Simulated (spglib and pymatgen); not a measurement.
Here is the system:

```cif
data_Er10Ir8Si20
_chemical_formula_sum 'Er10 Si20 Ir8'
_space_group_name_H-M_alt 'P 1'
_space_group_IT_number 1
_cell_length_a 12.61710
_cell_length_b 12.61710
_cell_length_c 4.24604
_cell_angle_alpha 90.000
_cell_angle_beta 90.000
_cell_angle_gamma 90.000
loop_
_space_group_symop_operation_xyz
  'x, y, z'
loop_
_atom_site_label
_atom_site_type_symbol
_atom_site_fract_x
_atom_site_fract_y
_atom_site_fract_z
_atom_site_occupancy
Er1 Er 0.50000 0.50000 0.00000 1
Er2 Er 0.00000 0.00000 0.00000 1
Er3 Er 0.67513 0.17513 0.50000 1
Er4 Er 0.32487 0.82487 0.50000 1
Er5 Er 0.82487 0.67513 0.50000 1
Er6 Er 0.17513 0.32487 0.50000 1
Er7 Er 0.88412 0.38412 0.50000 1
Er8 Er 0.11588 0.61588 0.50000 1
Er9 Er 0.61588 0.88412 0.50000 1
Er10 Er 0.38412 0.11588 0.50000 1
Si1 Si 0.56545 0.06545 0.00000 1
Si2 Si 0.43455 0.93455 0.00000 1
Si3 Si 0.93455 0.56545 0.00000 1
Si4 Si 0.06545 0.43455 0.00000 1
Si5 Si 0.66398 0.70048 0.00000 1
Si6 Si 0.33602 0.29952 0.00000 1
Si7 Si 0.29952 0.66398 0.00000 1
Si8 Si 0.70048 0.33602 0.00000 1
Si9 Si 0.16398 0.79952 0.00000 1
Si10 Si 0.83602 0.20048 0.00000 1
Si11 Si 0.79952 0.83602 0.00000 1
Si12 Si 0.20048 0.16398 0.00000 1
Si13 Si 0.65611 0.50375 0.50000 1
Si14 Si 0.34389 0.49625 0.50000 1
Si15 Si 0.49625 0.65611 0.50000 1
Si16 Si 0.50375 0.34389 0.50000 1
Si17 Si 0.15611 0.99625 0.50000 1
Si18 Si 0.84389 0.00375 0.50000 1
Si19 Si 0.99625 0.84389 0.50000 1
Si20 Si 0.00375 0.15611 0.50000 1
Ir1 Ir 0.74589 0.52048 0.00000 1
Ir2 Ir 0.25411 0.47952 0.00000 1
Ir3 Ir 0.47952 0.74589 0.00000 1
Ir4 Ir 0.52048 0.25411 0.00000 1
Ir5 Ir 0.24589 0.97952 0.00000 1
Ir6 Ir 0.75411 0.02048 0.00000 1
Ir7 Ir 0.97952 0.75411 0.00000 1
Ir8 Ir 0.02048 0.24589 0.00000 1
```

### Question
Determine the space group and list the independent atoms.

### Answer
Tetragonal, point group 4/mmm, Pearson symbol tP38; the primitive cell holds 38 atoms. Sites, in one of the equivalent choices of origin:

Space group P4/mbm (No. 127); a = b = 12.6171 Å, c = 4.2460 Å, α = β = γ = 90.00°

```json
[
 {"atom": "Er", "site": "2a", "symmetry": "4/m..", "x": "0.0000", "y": "0.0000", "z": "0.0000"},
 {"atom": "Er", "site": "4h", "symmetry": "m.2m", "x": "0.1751", "y": "0.3249", "z": "0.5000"},
 {"atom": "Er", "site": "4h", "symmetry": "m.2m", "x": "0.3841", "y": "0.1159", "z": "0.5000"},
 {"atom": "Si", "site": "4g", "symmetry": "m.2m", "x": "0.0655", "y": "0.4345", "z": "0.0000"},
 {"atom": "Si", "site": "8i", "symmetry": "m..", "x": "0.2005", "y": "0.1640", "z": "0.0000"},
 {"atom": "Si", "site": "8j", "symmetry": "m..", "x": "0.0038", "y": "0.1561", "z": "0.5000"},
 {"atom": "Ir", "site": "8i", "symmetry": "m..", "x": "0.0205", "y": "0.2459", "z": "0.0000"}
]
```

Coordinates from mp-1195957 of the Materials Project (computed, not measured). (spglib and pymatgen; tolerance 0.01 Å.)
